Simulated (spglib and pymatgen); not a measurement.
# ZrCl3 in P-31m

Space group P-31m (No. 162); a = b = 6.259 Å, c = 6.618 Å, α = β = 90.00°, γ = 120.00°

```csv
atom,site,symmetry,x,y,z
Zr,2c,3.2,0.3333,0.6667,0.0000
Cl,6k,..m,0.3375,0.3375,0.7716
```

Task: List all atoms of the conventional cell.

Result: 8 atoms, in fractional coordinates:

```csv
atom,x,y,z
Zr,0.3333,0.6667,0.0000
Zr,0.6667,0.3333,0.0000
Cl,0.0000,0.3375,0.2284
Cl,0.0000,0.6625,0.7716
Cl,0.3375,0.0000,0.2284
Cl,0.3375,0.3375,0.7716
Cl,0.6625,0.0000,0.7716
Cl,0.6625,0.6625,0.2284
```

Coordinates from mp-569391 of the Materials Project (computed, not measured). Worked out with spglib and pymatgen to 0.01 Å.
